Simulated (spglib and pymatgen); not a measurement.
Space group Fd-3m, origin choice 1 (No. 227); a = b = c = 11.587 Å, α = β = γ = 90.00°

```
atom  site  symmetry       x       y       z
----  ----  --------  ------  ------  ------
Ta     16c      .-3m  0.1250  0.1250  0.1250
Ta     48f      2.mm  0.0000  0.0000  0.3127
Co     32e       .3m  0.3304  0.3304  0.3304
N      16d      .-3m  0.6250  0.6250  0.6250
```

Primitive lattice vectors (Å):
```
0.0000  5.7937  5.7937
5.7937  0.0000  5.7937
5.7937  5.7937  0.0000
```

Question: Give the reciprocal lattice vectors (with 2π) and the volume of the Brillouin zone.

Answer: rows in 1/Å:
```
-0.5422   0.5422   0.5422
 0.5422  -0.5422   0.5422
 0.5422   0.5422  -0.5422
```

Zone volume 0.6377 Å⁻³.

Question: Reduce the Γ-centred 7×7×7 Monkhorst–Pack mesh by symmetry and time reversal: how many points are left?

Answer: 20 of 343.

Coordinates from mp-1193305 of the Materials Project (computed, not measured). Analysis: spglib and pymatgen, 0.01 Å.
